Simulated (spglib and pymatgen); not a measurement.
## GdScGe in I4/mmm

```cif
data_Gd4Ge4Sc4
_chemical_formula_sum 'Gd4 Sc4 Ge4'
_space_group_name_H-M_alt 'I4/mmm'
_space_group_IT_number 139
_space_group_name_Hall '-I 4 2'
_cell_length_a 4.25308
_cell_length_b 4.25308
_cell_length_c 15.66506
_cell_angle_alpha 90.000
_cell_angle_beta 90.000
_cell_angle_gamma 90.000
loop_
_atom_site_label
_atom_site_type_symbol
_atom_site_symmetry_multiplicity
_atom_site_Wyckoff_symbol
_atom_site_fract_x
_atom_site_fract_y
_atom_site_fract_z
_atom_site_occupancy
Gd1 Gd 4 e 0.00000 0.00000 0.32188 1
Sc1 Sc 4 c 0.00000 0.50000 0.00000 1
Ge1 Ge 4 e 0.00000 0.00000 0.12485 1
```

**Question.** Do the factor-group analysis of the Γ-point phonons.

**Answer.** Point group 4/mmm, 6 atoms in the primitive cell, 18 modes. Γ = 2A1g + 2Eg + 3A2u + B2u + 4Eu. Acoustic: A2u + Eu. IR active: 2A2u + 3Eu. Raman active: 2A1g + 2Eg. Silent: B2u. (Labels as in phonopy's character tables, standard setting.)

Structure: Materials Project mp-4796, relaxed with DFT. Analysis: spglib and pymatgen, 0.01 Å.
